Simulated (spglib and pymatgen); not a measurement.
```cif
data_Fe6Ge6Yb
_chemical_formula_sum 'Yb1 Fe6 Ge6'
_space_group_name_H-M_alt 'P6/mmm'
_space_group_IT_number 191
_space_group_name_Hall '-P 6 2'
_cell_length_a 5.04410
_cell_length_b 5.04410
_cell_length_c 8.05151
_cell_angle_alpha 90.000
_cell_angle_beta 90.000
_cell_angle_gamma 120.000
loop_
_atom_site_label
_atom_site_type_symbol
_atom_site_symmetry_multiplicity
_atom_site_Wyckoff_symbol
_atom_site_fract_x
_atom_site_fract_y
_atom_site_fract_z
_atom_site_occupancy
Yb1 Yb 1 a 0.00000 0.00000 0.00000 1
Fe1 Fe 6 i 0.50000 0.50000 0.25032 1
Ge1 Ge 2 c 0.33333 0.66667 0.00000 1
Ge2 Ge 2 d 0.33333 0.66667 0.50000 1
Ge3 Ge 2 e 0.00000 0.00000 0.34402 1
```

**Question.** Describe the stacking of atomic layers parallel to (001) and the surface mesh of an ideal cut.

**Answer.** Surface mesh 5.044 Å × 5.044 Å, angle 120.0°, area 22.03 Å². The stacking repeats (up to a lateral shift) every 8.052 Å. Layers (atoms within 0.1 Å grouped), per mesh:

| layer | height (Å) | atoms | gap to next (Å) |
|---|---|---|---|
| 1 | 0.00 | Ge2 Yb | 2.02 |
| 2 | 2.02 | Fe3 | 0.75 |
| 3 | 2.77 | Ge | 1.26 |
| 4 | 4.03 | Ge2 | 1.26 |
| 5 | 5.28 | Ge | 0.75 |
| 6 | 6.04 | Fe3 | 2.02 |

Coordinates from mp-1104694 of the Materials Project (computed, not measured). Analysis: spglib and pymatgen, 0.01 Å.
